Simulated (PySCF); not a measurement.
Gas-phase reaction: 2 BCl₂NH₂ = 2 BH + N₂H₂ + 4 Cl

Method: PySCF energies plus ideal-gas RRHO corrections (1 bar). † marks an energy on the PBE0/def2-TZVP geometry and frequencies; other levels use their own. MP2 freezes the core. Open shells (unrestricted): Cl (multiplicity 2); the rest are closed-shell singlets. Spin-orbit splitting is ignored; it lowers the true energy and changes the entropy of Cl. BCl₂NH₂: computed as isolated molecules; such fragments, hydroxides, amides, oligomers or adducts are transient or little studied in the gas. MP2 isn't extrapolated to the basis-set limit.

PBE0/def2-QZVP† gives ΔH°(298 K) = 2477 kJ.

What do MP2/def2-SVP†, PBE0/def2-TZVP, PBE/def2-TZVP† give?

MP2/def2-SVP†: 2447 kJ; PBE0/def2-TZVP: 2476 kJ; PBE/def2-TZVP†: 2484 kJ. For scale, ΔH°(298 K) is 2477 kJ at this level, 2438 kJ at ωB97M-V/def2-TZVP†, and runs from 1984 to 2819 kJ over the 20 levels computed.
